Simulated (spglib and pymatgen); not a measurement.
MnTl₂GeTe₄: one structure

A powder of MnTl$_{2}$GeTe$_{4}$ is tetragonal.

Simulated powder pattern, Cu Kα, λ = 1.54184 Å (kinematic, ideal powder, no thermal factors, no anomalous dispersion; the 18 strongest lines at most, above 1 %, up to 2θ = 90°):

```
2θ (°)  I/Imax (%)
------  ----------
14.54           12
20.61           18
26.42           75
29.31           49
29.49           32
32.87           41
33.02          100
39.25           16
45.29           20
45.53           16
47.17           25
49.73           28
52.09           25
54.38           14
61.19           12
63.27           13
73.16           14
74.80           19
```

### Question
Index the lines and give the lattice centring and cell parameters.

### Answer
Centring I, a = b = 8.6174 Å, c = 6.9822 Å, α = β = γ = 90.00°. Lines: 14.54° (110), 20.61° (200), 26.42° (211), 29.31° (220), 29.49° (112), 32.87° (310), 33.02° (202), 39.25° (222), 45.29° (411), 45.53° (213), 47.17° (420), 49.73° (402), 52.09° (332), 54.38° (422), 61.19° (224), 63.27° (314), 73.16° (424), 74.80° (622). The structure behind the pattern has space group I-42m (No. 121); the lines alone need not fix it.

The structure is the DFT-relaxed one (GGA, GGA+U or r2SCAN) of Materials Project entry mp-638590. Analysis: spglib and pymatgen, 0.01 Å.
